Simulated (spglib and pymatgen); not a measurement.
Consider the following.

```
CELL_PARAMETERS angstrom
      8.37848     0.00000     0.00000
      0.00000     8.37848     0.00000
      0.00000     0.00000     7.77590
ATOMIC_POSITIONS crystal
  Na 0.50000 0.00000 0.75000
  Na 0.50000 0.00000 0.25000
  Na 0.00000 0.50000 0.75000
  Na 0.00000 0.50000 0.25000
  Na 0.86060 0.86060 0.00000
  Na 0.13940 0.13940 0.00000
  Na 0.63940 0.36060 0.50000
  Na 0.36060 0.63940 0.50000
  Na 0.29489 0.70511 0.00000
  Na 0.70511 0.29489 0.00000
  Na 0.79489 0.79489 0.50000
  Na 0.20511 0.20511 0.50000
  Hg 0.62661 0.62661 0.80861
  Hg 0.37339 0.37339 0.19139
  Hg 0.87339 0.12661 0.30861
  Hg 0.12661 0.87339 0.69139
  Hg 0.37339 0.37339 0.80861
  Hg 0.62661 0.62661 0.19139
  Hg 0.12661 0.87339 0.30861
  Hg 0.87339 0.12661 0.69139
```

Problem. Reduce this cell to its standard setting and name the space group.

Solution. Tetragonal, point group 4/mmm, Pearson symbol tP20; the primitive cell holds 20 atoms. Sites, in one of the equivalent choices of origin:

Space group P4₂/mnm (No. 136); a = b = 8.378 Å, c = 7.776 Å, α = β = γ = 90.00°

| atom | site | symmetry | x | y | z |
|---|---|---|---|---|---|
| Na | 4d | -4.. | 0.0000 | 0.5000 | 0.2500 |
| Na | 4f | m.2m | 0.1394 | 0.1394 | 0.0000 |
| Na | 4g | m.2m | 0.2051 | 0.2051 | 0.5000 |
| Hg | 8j | ..m | 0.3734 | 0.3734 | 0.1914 |

Coordinates from mp-17974 of the Materials Project (computed, not measured). (spglib and pymatgen; tolerance 0.01 Å.)
